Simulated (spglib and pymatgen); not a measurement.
Space group P-3m1 (No. 164); a = b = 5.5511 Å, c = 15.8569 Å, α = β = 90.00°, γ = 120.00°

```tsv
atom	site	symmetry	x	y	z
Ti	2c	3m.	0.0000	0.0000	0.2802
Ti	2d	3m.	0.3333	0.6667	0.1437
Ti	2d	3m.	0.6667	0.3333	0.4300
Ti	1a	-3m.	0.0000	0.0000	0.0000
Pt	6i	.m.	0.1668	0.3336	0.4290
Pt	6i	.m.	0.3334	0.1667	0.1430
Pt	6i	.m.	0.0007	0.5004	0.2867
Pt	3e	.2/m.	0.0000	0.5000	0.0000
```

Question: How many optical modes are there at Γ, of which symmetry, and which show in IR and Raman spectra?

Answer: Point group -3m, 28 atoms in the primitive cell, 84 modes. Γ = 9A1g + 3A2g + 12Eg + 4A1u + 12A2u + 16Eu. Acoustic: A2u + Eu. IR active: 11A2u + 15Eu. Raman active: 9A1g + 12Eg. Silent: 3A2g + 4A1u. (Labels as in phonopy's character tables, standard setting.)

Coordinates from mp-569708 of the Materials Project (computed, not measured). Analysis: spglib and pymatgen, 0.01 Å.
